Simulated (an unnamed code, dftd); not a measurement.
Reaction: C3H5F (fluorocyclopropane, SMILES FC1CC1) → F (doublet) + C3H5 (SMILES [CH]1CC1, doublet) (the C-F bond breaks)
Each species at its own B3LYP-D3(BJ)/def2-TZVP minimum (unnamed code).

Property: bond dissociation energy (electronic), in kJ/mol. Open shells are spin-unrestricted; no spin-orbit coupling. CBS(X,Y): correlation extrapolated as X^-3, Hartree-Fock from the larger set. A bracket is a step between two methods taken in the basis named. Functionals run without relativity, which enters their misses. Double hybrids freeze cores in their MP2 part. '+ core + X2C': CCSD(T) terms for core correlation (cc-pwCVTZ) and scalar relativity (cc-pVTZ-DK).

Compared with CCSD(T)/CBS(cc-pVTZ,cc-pVQZ) + [CCSDT(Q) - CCSD(T)]/cc-pVDZ + core + X2C (unnamed code).

Task: Rank these levels by how close they come to it, closest first: PBE-D4/def2-TZVPD (unnamed code + dftd4); B2PLYP-D3(BJ)/def2-TZVPD (unnamed code + dftd3); r2SCAN/def2-TZVPD (unnamed code).

Result: PBE-D4/def2-TZVPD (526.0 kJ/mol, difference 10.2), B2PLYP-D3(BJ)/def2-TZVPD (505.1 kJ/mol, difference -10.7), r2SCAN/def2-TZVPD (495.0 kJ/mol, difference -20.8)
